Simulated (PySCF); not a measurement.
Gas-phase reaction: 2 InCl + 2 C4H10 (isobutane) + C2Cl4 ⇌ 2 InCl3 + 5 C2H4

Computed with PySCF and rigid-rotor harmonic-oscillator thermochemistry at 1 bar. † marks an energy on the PBE0/def2-TZVP geometry and frequencies; other levels use their own. All species are closed-shell singlets. In: scalar-relativistic def2 core potential, no spin-orbit coupling.

PBE/def2-SVP gives ΔH°(298 K) = 76 kJ.

Task: What do BLYP/def2-TZVP†, ωB97X-V/def2-TZVP†, LDA/def2-TZVP† give?

Result: BLYP/def2-TZVP†: -73 kJ; ωB97X-V/def2-TZVP†: -15 kJ; LDA/def2-TZVP†: 187 kJ. For scale, ΔH°(298 K) is 76 kJ at this level, -32 kJ at ωB97M-V/def2-TZVP†, and runs from -228 to 290 kJ over the 16 levels computed († marks an energy on the PBE0/def2-TZVP geometry).
